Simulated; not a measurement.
Defect migration in Si2N2O (Cmc2_1): N vacancy, charge state +1. The step: one N atom jumps into the vacancy from a nearby N site; the atom moves 2.77 Å along (-0.06, -0.49, 0.00) of the unit cell; the moving atom starts with neighbours Si at 1.72, Si at 1.75, Si at 1.76 Å and ends with Si at 1.71, Si at 1.74, Si at 1.77 Å. A PBE band (plane-wave PAW, the Γ point alone, 80 host sites, 106 SCF runs with any check of the saddle's order, static, no finite-size correction) gives a forward barrier of 3.90 eV. The program found a first-order saddle point. The charge state is imposed; whether it is stable for some Fermi level was not computed. Forms of the defect that were not tried may lie lower.

Single points at the band's start and saddle point can refine it. Rough cost of one point, in units of the band's mean SCF on the same machine:

```
Level                                             Cost of one point
------------------------------------------------  -----------------
PBE, a 2×2×2 k-point mesh shifted by half a step            about 7
r2SCAN at 500 eV, the Γ point alone                         about 3
```

Q: Which of these move the barrier by more than 0.1 eV, and how far does each move it?

A: PBE, a 2×2×2 k-point mesh shifted by half a step: +0.15 eV; r2SCAN at 500 eV, the Γ point alone: +0.33 eV. Each functional is compared with PBE at the same k-points.

The program is a quantum-chemistry and plane-wave code.
